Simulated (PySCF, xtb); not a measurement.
Parents of the type formyl-X, proton added and the species left after one step. All species are isolated molecules in the gas phase. One relaxed conformer stands for each flexible species; it need not be the lowest. The site is fixed along the series; a substituent can offer a better one. Strings in code marks are SMILES. Quantity: proton affinity at 298 K. Thermal and zero-point terms are GFN2-xTB rigid-rotor harmonic values (xtb). Level 1: PBE-D3(BJ)/def2-TZVP // TPSSh-D3(BJ)/def2-TZVP (PySCF). Level 2: TPSSh-D3(BJ)/def2-TZVP (PySCF).

```csv
case,level 1 (kcal/mol),level 2 (kcal/mol)
"X = formyl, proton added: `[H]/[O+]=C\C=O` (O–C–C–O torsion 180°)",164.6,167.3
"X = H, proton added: `C=[OH+]`",169.9,withheld
"X = methylsulfinyl, proton added: `[H]/[O+]=C/[S@@](C)=O` (O–S–C–O torsion 165°)",177.5,178.3
"X = selanyl, proton added: `[H]/[O+]=C\[SeH]` (O–C–Se–H torsion 0°)",183.5,185.6
"X = germyl, proton added: `[H]/[O+]=[CH]\[GeH3]`",183.7,187.1
"X = methoxy, proton added: `[H]/[O+]=C\OC` (C–O–C–O torsion 0°)",184.2,187.2
"X = methyl, proton added: `[H]/[O+]=C\C`",186.5,188.9
"X = dimethylamino, proton added: `[H]/[O+]=C/N(C)C` (C–N–C–O torsion 0°)",210.7,214.2
```

**Question.** Fit level 2 = a + b·x to the 7 complete rows by least squares, with x = level 1 in kcal/mol. Give a, b and the rms residual, and predict the withheld value.

**Answer.** Means of the 7 rows: x̄ = 184.39, ȳ = 186.94 kcal/mol. Σ(x − x̄)² = 1137.1 and Σ(x − x̄)(y − ȳ) = 1170.6, so b = 1.029 and a = ȳ − b·x̄ = -2.80 kcal/mol. The rms residual is 0.77 kcal/mol. At x = 169.9 the line gives 172.0 kcal/mol. The run for X = H, proton added: `C=[OH+]` gave 173.4 kcal/mol, so the line is off by 1.4 kcal/mol, within twice the rms residual.

Codes: PySCF, xtb.
